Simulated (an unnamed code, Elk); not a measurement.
**Bonding as seen by X-rays: TlRhS2**

Structure refinements treat a crystal as free atoms side by side. For a made-up structure of TlRhS2 (cell and positions from a PBE relaxation) the runs below show what the calculated density changes in F(hkl).

Program: Elk 11.2.3 (patched build). Level of theory: DFT, PBE, all-electron APW+lo, Dirac cores, scalar-relativistic bands, static density, no spin. Results are calculated unless marked as measured.

This account leaves out most program logs.

The structure was built from a prototype and need not be the compound's stable phase.

### Step 1. Starting point

It takes space group P3m1 (No. 156, trigonal). Conventional cell: a = 3.774 Å, b = 3.774 Å, c = 7.784 Å, α = 90.00°, β = 90.00°, γ = 120.00°. Nearest to Tl lie 3 S at 2.79 Å. Nearest to Rh lie 4 S at 2.23 to 2.29 Å. Nearest to S lie 3 Rh at 2.29 Å. Nearest to S lie 1 Rh at 2.23 Å and 3 Tl at 2.79 Å. Farther neighbours and most contacts between anions are not listed.

### Step 2. Ground state and structure factors

An all-electron density is needed, since X-rays see the cores too. Task 0 finds the density and task 195 Fourier-transforms it; tshift is off so that phases refer to the origin typed.

Input file elk.in:

```
tasks
  0
  195

xctype
  20

spinpol
  .false.

rgkmax
  7.0

gmaxvr
  14.0

lmaxo
  7

lmaxapw
  8

swidth
  0.002

tshift
  .false.

ramdisk
  .false.

hmaxvr
  5.5

maxscl
  120

epspot
  1e-06

sppath
  './'

avec
  7.13138281235 0.00000000000 0.00000000000
  -3.56569140618 6.17595867961 -0.00000000000
  0.00000000000 0.00000000000 14.71039776676

atoms
  3
  'Tl.in'
  1
  -0.0000000000 -0.0000000000 0.8276851529   0.000000 0.000000 0.000000
  'Rh.in'
  1
  0.3333333333 0.6666666667 0.3388060447   0.000000 0.000000 0.000000
  'S.in'
  2
  0.6666666667 0.3333333333 0.4286220067   0.000000 0.000000 0.000000
  0.3333333333 0.6666666667 1.0522867957   0.000000 0.000000 0.000000

ngridk
  7 7 3
```

Run with:

```bash
OMP_NUM_THREADS=4 elk
```

Elapsed: 39 s, on 4 threads of Arm Neoverse V2, shared host; peak memory 0.18 GiB; 2 min of CPU time.

SFACRHO.OUT:

```text

h k l indices transformed by vhmat matrix:
   1.000000000       0.000000000       0.000000000    
   0.000000000       1.000000000       0.000000000    
   0.000000000       0.000000000       1.000000000    

      h      k      l  multipl.   |H|            Re(F)            Im(F)           |F|

      0      0      0      1   0.0000000       158.00000     -0.10909601E-15   158.00000    
      0      0      1      1  0.42712545       14.753482      -21.316747       25.924292    
      0      0     -1      1  0.42712545       14.753482       21.316747       25.924292    
      0      0      2      1  0.85425091      -40.434208      -100.06279       107.92353    
      0      0     -2      1  0.85425091      -40.434208       100.06279       107.92353    
      1     -1      0      3   1.0173619       40.650813      -33.572011       52.721614    
     -1      1      0      3   1.0173619       40.650813       33.572011       52.721614    
     -1      1     -1      3   1.1033864       70.007367       86.058409       110.93728    
     -1      1      1      3   1.1033864       16.584241      -81.830903       83.494513    
      0      1     -1      3   1.1033864       16.584241       81.830903       83.494513    
     -1      0      1      3   1.1033864       70.007367      -86.058409       110.93728    
      0      0      3      1   1.2813764      -28.988943       31.787807       43.021197    
      0      0     -3      1   1.2813764      -28.988943      -31.787807       43.021197    
      1      0     -2      3   1.3284464      -53.098636       27.852157       59.960052    
     -1      0     -2      3   1.3284464      -24.094810       51.899487       57.219896    
      1     -1      2      3   1.3284464      -53.098636      -27.852157       59.960052    
     -1      1      2      3   1.3284464      -24.094810      -51.899487       57.219896    
      0      1      3      3   1.6361390      -81.175750      -39.244176       90.164337
```

Elk indexes on the primitive cell of elk.in and gives |H| = 4π sin θ/λ in inverse bohr. Below, one row stands for each form hkl of the conventional cell (m members, Friedel mates merged), F is for one primitive cell and the density is static (no thermal factor). Free-atom factors are Waasmaier and Kirfel's, and R is Σm||F|−|F'||/Σm|F|.

```tsv
hkl	m	sin θ/λ (Å⁻¹)	abs F, DFT	neutral atoms	diff.	abs of complex diff.
001	2	0.064	25.924	25.997	-0.073	0.119
002	2	0.129	107.924	108.198	-0.274	0.324
100	6	0.153	52.722	52.848	-0.126	0.128
011	6	0.166	110.937	110.908	+0.029	0.286
101	6	0.166	83.495	83.757	-0.262	0.269
003	2	0.193	43.021	42.881	+0.140	0.203
012	6	0.200	59.960	59.996	-0.036	0.133
102	6	0.200	57.220	57.191	+0.029	0.285
013	6	0.246	90.164	90.341	-0.176	0.208
103	6	0.246	90.410	90.546	-0.135	0.144
004	2	0.257	95.830	96.089	-0.259	0.260
110	6	0.265	115.092	115.359	-0.267	0.267
111	12	0.273	25.059	24.964	+0.095	0.095
112	12	0.294	87.378	87.533	-0.155	0.193
104	6	0.299	58.973	59.064	-0.092	0.131
014	6	0.299	61.483	61.544	-0.061	0.121
200	6	0.306	44.963	44.901	+0.062	0.193
201	6	0.313	89.793	89.982	-0.189	0.189
```

### Step 3. The highest occupied states alone

An energy window below the Fermi level keeps the highest occupied states, to see at which angles they scatter; shallow core shells can lie inside it and anion s states outside. No new self-consistency is needed.

elk.in: that of step 2 with these lines changed.

```diff
@@ -1,3 +1,2 @@
 tasks
-  0
   195
@@ -40,2 +39,5 @@
 
+wsfac
+  -0.267810 0.473180
+
 sppath
```

Run with:

```bash
OMP_NUM_THREADS=4 elk
```

Elapsed: 11 s, on 4 threads; peak memory 0.16 GiB; 14 s of CPU time.

States within 12 eV below the Fermi level hold 30.00 electrons; any levels below the window count with the cores. Their amplitudes can exceed the total, where window and core parts have opposite phase:

```tsv
hkl	sin θ/λ (Å⁻¹)	abs F, window	abs F, all
001	0.064	1.593	25.924
002	0.129	12.501	107.924
100	0.153	5.128	52.722
011	0.166	11.658	110.937
101	0.166	7.644	83.495
003	0.193	3.647	43.021
012	0.200	4.665	59.960
102	0.200	4.201	57.220
013	0.246	5.093	90.164
103	0.246	5.431	90.410
```

### Step 4. Another functional

The difference from free atoms is small, so it is set against the change that LDA (Perdew-Wang) makes.

elk.in: that of step 3 with these lines changed.

```diff
@@ -1,2 +1,3 @@
 tasks
+  0
   195
@@ -4,3 +5,3 @@
 xctype
-  20
+  3
 
@@ -39,5 +40,2 @@
 
-wsfac
-  -0.267810 0.473180
-
 sppath
```

Run with:

```bash
OMP_NUM_THREADS=4 elk
```

It took 27 s on 4 threads; peak memory 0.16 GiB.

Against the first run R = 0.02 %; the largest change is -0.044 at 011.

### Step 5. Basis size

The basis and the expansions that go with it are enlarged, to see whether the differences are converged.

elk.in: that of step 4 with these lines changed.

```diff
@@ -5,3 +5,3 @@
 xctype
-  3
+  20
 
@@ -11,12 +11,12 @@
 rgkmax
-  7.0
+  8.5
 
 gmaxvr
-  14.0
+  18.0
 
 lmaxo
-  7
+  9
 
 lmaxapw
-  8
+  10
```

Run with:

```bash
OMP_NUM_THREADS=4 elk
```

Wall time 1.9 min (4 threads); peak memory 0.35 GiB.

Against the first run R = 0.01 %; the largest change is +0.014 at 110.

### Step 6. A coarser k-mesh

About half the k-points along each axis test the sampling.

elk.in: that of step 5 with these lines changed.

```diff
@@ -11,12 +11,12 @@
 rgkmax
-  8.5
+  7.0
 
 gmaxvr
-  18.0
+  14.0
 
 lmaxo
-  9
+  7
 
 lmaxapw
-  10
+  8
 
@@ -62,2 +62,2 @@
 ngridk
-  7 7 3
+  4 4 2
```

Run with:

```bash
OMP_NUM_THREADS=4 elk
```

The job ended after 22 s (4 threads; peak memory 0.18 GiB; 50 s of CPU time).

Against the first run R = 0.00 %; the largest change is +0.022 at 003.

### Step 7. Settings against the effect

```tsv
run	R against the first run (%)	R against neutral atoms, low angle (%)	wall time
PBE, rgkmax 7	0.00	0.18	39 s
LDA (Perdew-Wang)	0.02	0.18	27 s
rgkmax 8.5 with larger expansions	0.01	0.17	1.9 min
k-mesh 4×4×2	0.00	0.18	22 s
```

### Step 8. Results

| Property | Result |
| --- | --- |
| R against neutral atoms, sin θ/λ < 0.3 Å⁻¹ | 0.18 % |
| R against neutral atoms, 0.3 to 0.72 Å⁻¹ | 0.10 % |

In words: Independent neutral atoms miss the calculated amplitudes by R = 0.18 % below 0.3 Å⁻¹ and 0.10 % from there to 0.72 Å⁻¹; by shells, 0.26 % below 0.15 Å⁻¹ (2 forms), 0.18 % 0.15 to 0.3 (14 forms), 0.11 % 0.3 to 0.45 (28 forms), 0.10 % above 0.45 (105 forms). Bonding, aspherical density and the tables' own atoms all enter these figures, and the runs don't part them. The largest change of an amplitude is -0.27 electrons, at 002. R counts amplitudes alone; phases shift too. The window's part falls from 30.0 electrons at the origin to at most 0.50 between 0.45 and 0.72 Å⁻¹. The window holds more than the 24 outer electrons of the free atoms, so shallow core shells lie inside it. Below 0.3 Å⁻¹ the changes that finished (LDA (Perdew-Wang), rgkmax 8.5 with larger expansions and k-mesh 4×4×2) move F by R = 0.02 % at most, against the 0.18 % that separates it from free atoms. These runs have no spin, though d or f shells may be open. Spin-orbit coupling is left out, which can matter for elements this heavy. Part of the difference isn't bonding: the tables are fits to free atoms and ions calculated by other methods than this functional. Thermal motion, anomalous dispersion and extinction are left out.

[Logs are printed without paths, hosts, clocks, repeated set-up lines and the standing remarks that a program may print on its own settings, such as how far it seeks lower states.]

[Hosts, paths, dates, database ids (printed as entryN), source tags and the programs' standing remarks are cut or masked in the printed files.]
